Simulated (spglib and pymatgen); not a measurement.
**VPO₄ in Cmcm**

Space group Cmcm (No. 63); a = 5.222 Å, b = 7.791 Å, c = 6.339 Å, α = 90.00°, β = 90.00°, γ = 90.00°

| atom | site | symmetry | x | y | z |
|---|---|---|---|---|---|
| V | 4b | 2/m.. | 0.0000 | 0.5000 | 0.0000 |
| P | 4c | m2m | 0.0000 | 0.1491 | 0.7500 |
| O | 8g | ..m | 0.2557 | 0.4660 | 0.2500 |
| O | 8f | m.. | 0.0000 | 0.7444 | 0.0498 |

List all atoms of the conventional cell.

24 atoms, in fractional coordinates:

| atom | x | y | z |
|---|---|---|---|
| V | 0.0000 | 0.5000 | 0.0000 |
| V | 0.0000 | 0.5000 | 0.5000 |
| V | 0.5000 | 0.0000 | 0.0000 |
| V | 0.5000 | 0.0000 | 0.5000 |
| P | 0.0000 | 0.1491 | 0.7500 |
| P | 0.0000 | 0.8509 | 0.2500 |
| P | 0.5000 | 0.3509 | 0.2500 |
| P | 0.5000 | 0.6491 | 0.7500 |
| O | 0.2443 | 0.0340 | 0.7500 |
| O | 0.2443 | 0.9660 | 0.2500 |
| O | 0.2557 | 0.4660 | 0.2500 |
| O | 0.2557 | 0.5340 | 0.7500 |
| O | 0.7443 | 0.4660 | 0.2500 |
| O | 0.7443 | 0.5340 | 0.7500 |
| O | 0.7557 | 0.0340 | 0.7500 |
| O | 0.7557 | 0.9660 | 0.2500 |
| O | 0.0000 | 0.2556 | 0.5498 |
| O | 0.0000 | 0.2556 | 0.9502 |
| O | 0.0000 | 0.7444 | 0.0498 |
| O | 0.0000 | 0.7444 | 0.4502 |
| O | 0.5000 | 0.2444 | 0.0498 |
| O | 0.5000 | 0.2444 | 0.4502 |
| O | 0.5000 | 0.7556 | 0.5498 |
| O | 0.5000 | 0.7556 | 0.9502 |

Coordinates from mp-18835 of the Materials Project (computed, not measured). Analysis: spglib and pymatgen, 0.01 Å.
